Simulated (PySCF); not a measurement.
Gas-phase reaction: H3SiPH2 = P + 5 H + Si

Energies from PySCF (xtb for GFN2), thermal terms from the rigid-rotor harmonic-oscillator model, ideal gas at 1 bar. † marks an energy on the PBE0/def2-TZVP geometry and frequencies; other levels use their own. CCSD(T) freezes the core. Open shells (unrestricted): P (multiplicity 4), H (multiplicity 2), Si (multiplicity 3, electronic degeneracy 9); the rest are closed-shell singlets. GFN2 has no spin-polarisation term. Spin-orbit splitting is ignored; it lowers the true energy and changes the entropy of Si. CCSD(T) isn't extrapolated to the basis-set limit; its ΔH°(298 K) is 1678.8 kJ in def2-SVP and 1779.8 kJ in def2-TZVPP. The harmonic model lacks anharmonicity and excited electronic states, which grow with temperature; levels with a mode under 35 cm⁻¹ are left out. Internal rotation in H3SiPH2 is treated as a harmonic vibration of one conformer, which makes the entropy rough.

```csv
level,"ΔE electronic, kJ","ΔH°(298 K), kJ","ΔS°(298 K), J/K","ΔG°(1800 K), kJ"
CCSD(T)/def2-SVP†,1760,1679,626,477
CCSD(T)/def2-TZVPP†,1861,1780,626,578
GFN2-xTB,2302,2224,622,1034
PBE/def2-SVP,1867,1789,624,593
PBE/def2-TZVP†,1879,1798,626,596
ωB97M-V/def2-TZVP†,1924,1843,626,641
ωB97X-V/def2-TZVP†,1943,1861,626,660
```
ΔH° is lowest at CCSD(T)/def2-SVP† and highest at GFN2-xTB. No reference value is set beside these.
